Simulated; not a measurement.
# Mg on Ir(111): change of the work function, part 2 of 4

How does Mg on the fcc site change the work function of Ir(111) as the layer fills?

Plane-wave DFT, PBE, built-in PAW.

So far, work function, upper face (eV): step 2 (the clean slab) 5.49.

### 3. Adsorbate added, k-mesh 4×4×1, coverage 0.111 ML

System of this step: Mg/Ir(111). The cell holds 37 atoms: 36 Ir and 1 Mg. Cell: a = 8.146 Å, b = 8.146 Å, c = 27.081 Å, α = 90.0°, β = 90.0°, γ = 60.0°. Vacuum lies along c.

The clean slab as it ended is repeated in the plane and the adsorbate is set on one face; the cell's size fixes the coverage, and the k-mesh shrinks with it to keep the sampling density about even. Adsorbate and upper layers relax, since the dipole depends on the height.

Contents of input.yaml:

```yaml
crystal:
  lattice:
    - [8.1458701194, 0.0, 0.0]
    - [4.0729350597, 7.0545304593, 0.0]
    - [0.0, 0.0, 27.0805029441]
  atoms:
    - { symbol: Ir, position: [0.0, 0.0, 0.3323424243] }
    - { symbol: Ir, position: [0.1111111111, 0.1111111111, 0.4142103659] }
    - { symbol: Ir, position: [0.2222222222, 0.2222222222, 0.4959830028] }
    - { symbol: Ir, position: [0.0, 0.0, 0.5773630908] }
    - { symbol: Ir, position: [0.0, 0.3333333333, 0.3323424243] }
    - { symbol: Ir, position: [0.1111111111, 0.4444444444, 0.4142103659] }
    - { symbol: Ir, position: [0.2222222222, 0.5555555556, 0.4959830028] }
    - { symbol: Ir, position: [0.0, 0.3333333333, 0.5773630908] }
    - { symbol: Ir, position: [0.0, 0.6666666667, 0.3323424243] }
    - { symbol: Ir, position: [0.1111111111, 0.7777777778, 0.4142103659] }
    - { symbol: Ir, position: [0.2222222222, 0.8888888889, 0.4959830028] }
    - { symbol: Ir, position: [0.0, 0.6666666667, 0.5773630908] }
    - { symbol: Ir, position: [0.3333333333, 0.0, 0.3323424243] }
    - { symbol: Ir, position: [0.4444444444, 0.1111111111, 0.4142103659] }
    - { symbol: Ir, position: [0.5555555556, 0.2222222222, 0.4959830028] }
    - { symbol: Ir, position: [0.3333333333, 0.0, 0.5773630908] }
    - { symbol: Ir, position: [0.3333333333, 0.3333333333, 0.3323424243] }
    - { symbol: Ir, position: [0.4444444444, 0.4444444444, 0.4142103659] }
    - { symbol: Ir, position: [0.5555555556, 0.5555555556, 0.4959830028] }
    - { symbol: Ir, position: [0.3333333333, 0.3333333333, 0.5773630908] }
    - { symbol: Ir, position: [0.3333333333, 0.6666666667, 0.3323424243] }
    - { symbol: Ir, position: [0.4444444444, 0.7777777778, 0.4142103659] }
    - { symbol: Ir, position: [0.5555555556, 0.8888888889, 0.4959830028] }
    - { symbol: Ir, position: [0.3333333333, 0.6666666667, 0.5773630908] }
    - { symbol: Ir, position: [0.6666666667, 0.0, 0.3323424243] }
    - { symbol: Ir, position: [0.7777777778, 0.1111111111, 0.4142103659] }
    - { symbol: Ir, position: [0.8888888889, 0.2222222222, 0.4959830028] }
    - { symbol: Ir, position: [0.6666666667, 0.0, 0.5773630908] }
    - { symbol: Ir, position: [0.6666666667, 0.3333333333, 0.3323424243] }
    - { symbol: Ir, position: [0.7777777778, 0.4444444444, 0.4142103659] }
    - { symbol: Ir, position: [0.8888888889, 0.5555555556, 0.4959830028] }
    - { symbol: Ir, position: [0.6666666667, 0.3333333333, 0.5773630908] }
    - { symbol: Ir, position: [0.6666666667, 0.6666666667, 0.3323424243] }
    - { symbol: Ir, position: [0.7777777778, 0.7777777778, 0.4142103659] }
    - { symbol: Ir, position: [0.8888888889, 0.8888888889, 0.4959830028] }
    - { symbol: Ir, position: [0.6666666667, 0.6666666667, 0.5773630908] }
    - { symbol: Mg, position: [0.1111111111, 0.1111111111, 0.6676575757] }
kpoints:
  mp_grid: { grid: [4, 4, 1] }
hamiltonian:
  xc: pbe
scf:
  occupations: { method: fermi_dirac, width: 0.1 }
  convergence: { dr2_threshold: 1.0e-08 }
efield:
  axis: 3
  dipole_correction: true
  ramp_position: 0.97
  ramp_width: 0.06
relax:
  f_tol: 0.02
  max_steps: 60
  constraints:
    - { sites: [0, 1, 4, 5, 8, 9, 12, 13, 16, 17, 20, 21, 24, 25, 28, 29, 32, 33] }
output:
  write_potential: true
  write_density: true
  volumetric_format: npy
```

Launch:

```sh
dft run input.yaml --threads 4 --pin off --max-ram 16384MiB --backend cpu --events-out ev --progress --plain --runs-dir out
```

Numbers of over 12 decimals in the logs are rounded to 6 here.

Output:

```text
[...]
Crystal: 37 atoms, lattice volume = 1556.189 Å³
Basis set: ecut = 420 eV, 30433 PW (Γ), exchange–correlation on 120×120×384 points (8 copies of the dense FFT grid, shifted against one another)
Bands: 374, of which v1, the nominal top of the filled ones, is band 311 counted from 1 (310 counted from 0)
Symmetry: 6 space group operations
[...]
k-points: 4 of 16 (time reversal used)
[...]
SCF iter   1: F=—  HF=-431580.212991 eV  |F-HF|=—  |Δ(HF+E_count)|=         —  Δρ=6.73e-3  dr2=4.41e0  ethr=1.77e-3  p=0.467 e·Å  D=5.43e-2 V/Å  ΔV_dip=-1.47 eV  dr2_dipole=1.54e-1  V_vac-E_F(+/−)=3.69/5.17 eV  ⟨swp⟩=7.5  Hψ=6146  notcnv=0  defer=42
[...]
SCF iter  11: F=-431580.144867 eV  HF=-431580.144867 eV  |F-HF|=2.73e-8  |Δ(HF+E_count)|=   4.28e-8  Δρ=3.20e-7  dr2=1.90e-9  ethr=1.61e-12  p=0.595 e·Å  D=6.91e-2 V/Å  ΔV_dip=-1.87 eV  dr2_dipole=6.01e-11  V_vac-E_F(+/−)=3.64/5.51 eV  ⟨swp⟩=10.0  Hψ=9778  notcnv=0
SCF 1 converged in 11 iterations: F = -431580.144867 eV  dr2 = 1.90e-9
[...]
relax step   1: F+E_penalty+E_count = -431580.14486660 eV  Δ(F+E_penalty+E_count) = +0.000e0 eV  max|allowed force component| = 1.389e0 eV/Å  Δτ_max = 0.0000 Å  (11 SCF iters, accepted)
[...]
SCF iter   1: F=—  HF=-431580.447260 eV  |F-HF|=—  |Δ(HF+E_count)|=         —  Δρ=3.04e-3  dr2=8.00e-1  ethr=9.25e-5  p=0.595 e·Å  D=6.91e-2 V/Å  ΔV_dip=-1.87 eV  dr2_dipole=1.63e-1  V_vac-E_F(+/−)=3.65/5.52 eV  ⟨swp⟩=2.0  Hψ=4961  notcnv=0  defer=74
[...]
eigensolver tolerance schedule calibrated: the retry pair's looser diagonalisation under-reported the residual by θ = 0.28 (0.18/decade); ethr = c·dr2/N_el runs at the constant in force after the calibration composes with the one it found (an armed cap, an earlier calibration), c = 3.0e-2
[...]
SCF iter   2: F=—  HF=-431580.420225 eV  |F-HF|=—  |Δ(HF+E_count)|=   2.70e-2  Δρ=1.25e-3  dr2=5.75e-2  ethr=3.80e-5  p=0.624 e·Å  D=7.25e-2 V/Å  ΔV_dip=-1.96 eV  dr2_dipole=2.04e-3  V_vac-E_F(+/−)=3.54/5.51 eV  ⟨swp⟩=2.5  Hψ=2280  notcnv=0  defer=74
[...]
SCF iter  10: F=-431580.412898 eV  HF=-431580.412898 eV  |F-HF|=2.49e-8  |Δ(HF+E_count)|=   5.37e-8  Δρ=3.81e-7  dr2=5.23e-9  ethr=1.00e-12  p=0.618 e·Å  D=7.19e-2 V/Å  ΔV_dip=-1.95 eV  dr2_dipole=5.83e-12  V_vac-E_F(+/−)=3.57/5.51 eV  ⟨swp⟩=10.0  Hψ=10443  notcnv=0
SCF 2 converged in 10 iterations: F = -431580.412898 eV  dr2 = 5.23e-9
relax step   2: F+E_penalty+E_count = -431580.41289813 eV  Δ(F+E_penalty+E_count) = -2.680e-1 eV  max|allowed force component| = 7.312e-1 eV/Å  Δτ_max = 0.1960 Å  (10 SCF iters, accepted)
SCF iter   1: F=—  HF=-431580.453417 eV  |F-HF|=—  |Δ(HF+E_count)|=         —  Δρ=2.07e-3  dr2=2.15e-1  ethr=1.06e-3  p=0.618 e·Å  D=7.19e-2 V/Å  ΔV_dip=-1.95 eV  dr2_dipole=2.04e-2  V_vac-E_F(+/−)=3.57/5.52 eV  ⟨swp⟩=5.0  Hψ=3195  notcnv=0  defer=72
[...]
SCF iter  10: F=-431580.443554 eV  HF=-431580.443553 eV  |F-HF|=3.59e-8  |Δ(HF+E_count)|=   2.35e-8  Δρ=4.70e-7  dr2=6.50e-9  ethr=1.61e-12  p=0.597 e·Å  D=6.94e-2 V/Å  ΔV_dip=-1.88 eV  dr2_dipole=4.74e-11  V_vac-E_F(+/−)=3.63/5.51 eV  ⟨swp⟩=8.8  Hψ=11093  notcnv=0
SCF 3 converged in 10 iterations: F = -431580.443554 eV  dr2 = 6.50e-9
relax step   3: F+E_penalty+E_count = -431580.44355352 eV  Δ(F+E_penalty+E_count) = -3.066e-2 eV  max|allowed force component| = 5.809e-1 eV/Å  Δτ_max = 0.1958 Å  (10 SCF iters, accepted)
[...]
relax step   4: F+E_penalty+E_count = -431580.46398243 eV  Δ(F+E_penalty+E_count) = -2.043e-2 eV  max|allowed force component| = 2.193e-2 eV/Å  Δτ_max = 0.0616 Å  (9 SCF iters, accepted)
SCF iter   1: F=—  HF=-431580.461018 eV  |F-HF|=—  |Δ(HF+E_count)|=         —  Δρ=1.11e-4  dr2=3.66e-4  ethr=1.81e-6  p=0.607 e·Å  D=7.06e-2 V/Å  ΔV_dip=-1.91 eV  dr2_dipole=1.04e-4  V_vac-E_F(+/−)=3.60/5.51 eV  ⟨swp⟩=2.0  Hψ=2439  notcnv=0  defer=66
[...]
SCF iter   7: F=-431580.464168 eV  HF=-431580.464168 eV  |F-HF|=8.38e-9  |Δ(HF+E_count)|=   4.44e-8  Δρ=3.91e-7  dr2=6.35e-9  ethr=1.61e-12  p=0.607 e·Å  D=7.06e-2 V/Å  ΔV_dip=-1.91 eV  dr2_dipole=5.70e-10  V_vac-E_F(+/−)=3.60/5.51 eV  ⟨swp⟩=10.2  Hψ=10416  notcnv=0
SCF 5 converged in 7 iterations: F = -431580.464168 eV  dr2 = 6.35e-9
relax step   5: F+E_penalty+E_count = -431580.46416769 eV  Δ(F+E_penalty+E_count) = -1.853e-4 eV  max|allowed force component| = 5.307e-3 eV/Å  Δτ_max = 0.0029 Å  (7 SCF iters, accepted)
NSCF: frozen V_eff on 4 k-points
[...]
SCF converged after 7 iterations
Free energy (F): -431580.464168 eV
[...]
Internal energy: -431579.205235 eV  (E = F + TS)
E sigma→0 (E₀):  -431579.834701 eV
Entropy (-TS):   -1.258933 eV (-34.025 meV/atom)
Fermi energy:    5.498676 eV
Dipole field:    D = 0.070635 V/Å  (p = 0.607460 e·Å, saw-weighted, corrected)
Work function:   Φ+ = 3.5970 eV   Φ− = 5.5099 eV
[...]
--- Forces (eV/Å), atoms counted from 1 ---
  atom   1  Ir     0.00639658     0.00369307     0.13859913
  atom   2  Ir     0.00000000    -0.00000000    -0.04694305
  atom   3  Ir     0.00120601     0.00069629    -0.00498879
  atom   4  Ir    -0.00162969    -0.00094090    -0.00234740
  atom   5  Ir     0.00000000    -0.00738614     0.13859913
  atom   6  Ir     0.00888920     0.00378641    -0.16084262
  atom   7  Ir    -0.00240724     0.00138982     0.00319503
  atom   8  Ir    -0.00000000     0.00188181    -0.00234740
  atom   9  Ir    -0.00871124     0.00502944     0.21064976
  atom  10  Ir     0.00116547    -0.00959148    -0.16084262
  atom  11  Ir    -0.00000000    -0.00139258    -0.00498879
  atom  12  Ir     0.00459615    -0.00265359     0.00016434
  atom  13  Ir    -0.00639658     0.00369307     0.13859913
  atom  14  Ir     0.00772373     0.00580507    -0.16084262
  atom  15  Ir    -0.00000000    -0.00277964     0.00319503
  atom  16  Ir     0.00162969    -0.00094090    -0.00234740
  atom  17  Ir    -0.00201161    -0.00116140     0.11895432
  atom  18  Ir     0.00000000    -0.00000000    -0.11331109
  atom  19  Ir     0.00240724     0.00138982     0.00319503
  atom  20  Ir    -0.00333142    -0.00192340     0.00273147
  atom  21  Ir     0.00000000     0.00232281     0.11895432
  atom  22  Ir    -0.00116547    -0.00959148    -0.16084262
  atom  23  Ir     0.00380268    -0.00219548     0.00083385
  atom  24  Ir    -0.00000000     0.00384679     0.00273147
  atom  25  Ir     0.00000000    -0.01005887     0.21064976
  atom  26  Ir    -0.00772373     0.00580507    -0.16084262
  atom  27  Ir    -0.00120601     0.00069629    -0.00498879
  atom  28  Ir    -0.00000000     0.00530718     0.00016434
  atom  29  Ir     0.00201161    -0.00116140     0.11895432
  atom  30  Ir    -0.00888920     0.00378641    -0.16084262
  atom  31  Ir    -0.00000000     0.00439095     0.00083385
  atom  32  Ir     0.00333142    -0.00192340     0.00273147
  atom  33  Ir     0.00871124     0.00502944     0.21064976
  atom  34  Ir     0.00000000    -0.00000000    -0.27832298
  atom  35  Ir    -0.00380268    -0.00219548     0.00083385
  atom  36  Ir    -0.00459615    -0.00265359     0.00016434
  atom  37  Mg    -0.00000000    -0.00000000     0.00022306
  max |Σ_I F_I| component: 3.47e-5 eV/Å
--- Band table (eV) ---
  k-point 0: bands = [... 307 lower, 5.2510, 5.2823, 5.2823, 5.3895, 5.4451, 5.4786, 5.4786, 5.5141, ... 59 higher]
  k-point 1: bands = [... 307 lower, 5.1578, 5.3755, 5.3960, 5.5418, 5.5772, 5.5775, 5.6054, 5.6870, ... 59 higher]
  k-point 2: bands = [... 307 lower, 5.2228, 5.3321, 5.4560, 5.5567, 5.5586, 5.5930, 5.6056, 5.6195, ... 59 higher]
  k-point 3: bands = [... 307 lower, 5.2794, 5.4020, 5.4626, 5.5425, 5.6393, 5.7259, 5.7614, 5.7845, ... 59 higher]
--- Relaxed structure (5 steps of the walk, 5 accepted, 0 SCFs on fresh bases) ---
  F+E_penalty+E_count = -431580.46416769 eV   max|allowed force component| = 5.307e-3 eV/Å
  atoms:
    - { symbol: Ir, position: [1.1111113280699723e-11, 1.1111113280699722e-11, 0.3323424243] }
    - { symbol: Ir, position: [0.111111, 0.111111, 0.4142103659] }
    - { symbol: Ir, position: [0.221697, 0.221697, 0.496418] }
    - { symbol: Ir, position: [-0.00303143, -0.00303143, 0.578424] }
    - { symbol: Ir, position: [1.1111084274872951e-11, 0.333333, 0.3323424243] }
    - { symbol: Ir, position: [0.111111, 0.444444, 0.4142103659] }
    - { symbol: Ir, position: [0.222493, 0.555420, 0.496244] }
    - { symbol: Ir, position: [-0.00303143, 0.339396, 0.578424] }
    - { symbol: Ir, position: [-2.2222224060897133e-11, 0.666667, 0.3323424243] }
    - { symbol: Ir, position: [0.111111, 0.777778, 0.4142103659] }
    - { symbol: Ir, position: [0.221697, 0.889940, 0.496418] }
    - { symbol: Ir, position: [0.000164368, 0.666584, 0.577297] }
    - { symbol: Ir, position: [0.333333, 1.1111113280699722e-11, 0.3323424243] }
    - { symbol: Ir, position: [0.444444, 0.111111, 0.4142103659] }
    - { symbol: Ir, position: [0.555420, 0.222493, 0.496244] }
    - { symbol: Ir, position: [0.339396, -0.00303143, 0.578424] }
    - { symbol: Ir, position: [0.333333, 0.333333, 0.3323424243] }
    - { symbol: Ir, position: [0.444444, 0.444444, 0.4142103659] }
    - { symbol: Ir, position: [0.555420, 0.555420, 0.496244] }
    - { symbol: Ir, position: [0.333736, 0.333736, 0.577746] }
    - { symbol: Ir, position: [0.333333, 0.666667, 0.3323424243] }
    - { symbol: Ir, position: [0.444444, 0.777778, 0.4142103659] }
    - { symbol: Ir, position: [0.555557, 0.888888, 0.495827] }
    - { symbol: Ir, position: [0.333736, 0.665861, 0.577746] }
    - { symbol: Ir, position: [0.666667, -2.2222204306928902e-11, 0.3323424243] }
    - { symbol: Ir, position: [0.777778, 0.111111, 0.4142103659] }
    - { symbol: Ir, position: [0.889940, 0.221697, 0.496418] }
    - { symbol: Ir, position: [0.666584, 0.000164368, 0.577297] }
    - { symbol: Ir, position: [0.666667, 0.333333, 0.3323424243] }
    - { symbol: Ir, position: [0.777778, 0.444444, 0.4142103659] }
    - { symbol: Ir, position: [0.888888, 0.555557, 0.495827] }
    - { symbol: Ir, position: [0.665861, 0.333736, 0.577746] }
    - { symbol: Ir, position: [0.666667, 0.666667, 0.3323424243] }
    - { symbol: Ir, position: [0.777778, 0.777778, 0.4142103659] }
    - { symbol: Ir, position: [0.888888, 0.888888, 0.495827] }
    - { symbol: Ir, position: [0.666584, 0.666584, 0.577297] }
    - { symbol: Mg, position: [0.111111, 0.111111, 0.655519] }
```

Wall time 13 min (4 threads of Arm Neoverse V1, shared host); peak memory 9.7 GiB.

The steps of the relaxation:

| step | energy less that of the first step (eV) | largest force component (eV/Å) |
| --- | --- | --- |
| 1 | 0.0000 | 1.3889 |
| 2 | -0.2680 | 0.7312 |
| 3 | -0.2987 | 0.5809 |
| 4 | -0.3191 | 0.0219 |
| 5 | -0.3193 | 0.0053 |

Forces are held to the 6 operations that the run works with; a distortion that breaks them can't arise in this run.

The atoms that moved most (Å):

| atom | dx | dy | dz | length |
| --- | --- | --- | --- | --- |
| Mg37 | 0.000 | 0.000 | -0.329 | 0.329 |
| Ir8 | 0.000 | 0.043 | 0.029 | 0.052 |
| Ir16 | 0.037 | -0.021 | 0.029 | 0.052 |
| Ir4 | -0.037 | -0.021 | 0.029 | 0.052 |
| Ir11 | 0.000 | 0.007 | 0.012 | 0.014 |
| Ir3 | -0.006 | -0.004 | 0.012 | 0.014 |
| Ir27 | 0.006 | -0.004 | 0.012 | 0.014 |
| Ir32 | -0.005 | 0.003 | 0.010 | 0.012 |

Final coordinates:

```
Ir Mg
1.0
     8.14587    0.00000    0.00000
     4.07294    7.05453    0.00000
     0.00000    0.00000   27.08050
Ir Mg
36 1
Direct
  0.00000 0.00000 0.33234
  0.11111 0.11111 0.41421
  0.22170 0.22170 0.49642
  0.99697 0.99697 0.57842
  0.00000 0.33333 0.33234
  0.11111 0.44444 0.41421
  0.22249 0.55542 0.49624
  0.99697 0.33940 0.57842
  0.00000 0.66667 0.33234
  0.11111 0.77778 0.41421
  0.22170 0.88994 0.49642
  0.00016 0.66658 0.57730
  0.33333 0.00000 0.33234
  0.44444 0.11111 0.41421
  0.55542 0.22249 0.49624
  0.33940 0.99697 0.57842
  0.33333 0.33333 0.33234
  0.44444 0.44444 0.41421
  0.55542 0.55542 0.49624
  0.33374 0.33374 0.57775
  0.33333 0.66667 0.33234
  0.44444 0.77778 0.41421
  0.55556 0.88889 0.49583
  0.33374 0.66586 0.57775
  0.66667 0.00000 0.33234
  0.77778 0.11111 0.41421
  0.88994 0.22170 0.49642
  0.66658 0.00016 0.57730
  0.66667 0.33333 0.33234
  0.77778 0.44444 0.41421
  0.88889 0.55556 0.49583
  0.66586 0.33374 0.57775
  0.66667 0.66667 0.33234
  0.77778 0.77778 0.41421
  0.88889 0.88889 0.49583
  0.66658 0.66658 0.57730
  0.11111 0.11111 0.65552
```

Numbers from this step:

```
energy at zero smearing        : -431579.8347 eV
work function, upper face      : 3.597 eV
work function, lower face      : 5.510 eV
dipole along the normal        : 0.6075 e·Å
step between the vacuum levels : -1.913 eV
```

Running mean over 2.217 Å of the planar mean; the ramp of the sawtooth is left out. Electron's electrostatic potential energy less the Fermi level against z:

| z (Å) | electron's electrostatic potential energy less the Fermi level (eV) |
| --- | --- |
| 3.5 | 5.51 |
| 4.0 | 5.51 |
| 4.5 | 5.51 |
| 5.0 | 5.50 |
| 5.5 | 5.49 |
| 6.0 | 5.43 |
| 6.5 | 5.20 |
| 7.0 | 4.27 |
| 7.5 | 0.804 |
| 8.0 | -5.50 |
| 8.5 | -10.8 |
| 9.0 | -12.7 |
| 9.5 | -13.1 |
| 10.0 | -13.3 |
| 10.5 | -13.4 |
| 11.0 | -13.5 |
| 11.5 | -13.6 |
| 12.0 | -13.5 |
| 12.5 | -13.5 |
| 13.0 | -13.6 |
| 13.5 | -13.5 |
| 14.0 | -13.5 |
| 14.5 | -13.4 |
| 15.0 | -13.3 |
| 15.5 | -13.0 |
| 16.0 | -11.9 |
| 16.5 | -8.00 |
| 17.0 | -2.22 |
| 17.5 | 1.76 |
| 18.0 | 2.74 |
| 18.5 | 2.93 |
| 19.0 | 3.23 |
| 19.5 | 3.47 |
| 20.0 | 3.55 |
| 20.5 | 3.58 |
| 21.0 | 3.59 |
| 21.5 | 3.60 |
| 22.0 | 3.60 |
| 22.5 | 3.60 |
| 23.0 | 3.60 |
| 23.5 | 3.60 |

The relaxation took 5 steps and lowered the energy by 0.32 eV; the largest force on the free atoms ends at 0.0053 eV/Å.

The covered face has 3.60 eV, -1.89 eV against the clean one; the bare back face has moved by +0.02 eV, a measure of how thin the slab is.

(Part 2 of 4 ends here.)

[Logs are printed without paths, hosts, clocks, repeated set-up lines and the standing remarks that a program may print on its own settings, such as how far it seeks lower states.]

[Hosts, paths, dates, database ids (printed as entryN), source tags and the programs' standing remarks are cut or masked in the printed files.]

[Maps of the electrostatic potential energy from the program leave out the sawtooth potential of an applied field or a dipole correction, so their vacuum need not be flat; planar profiles and work functions include it.]
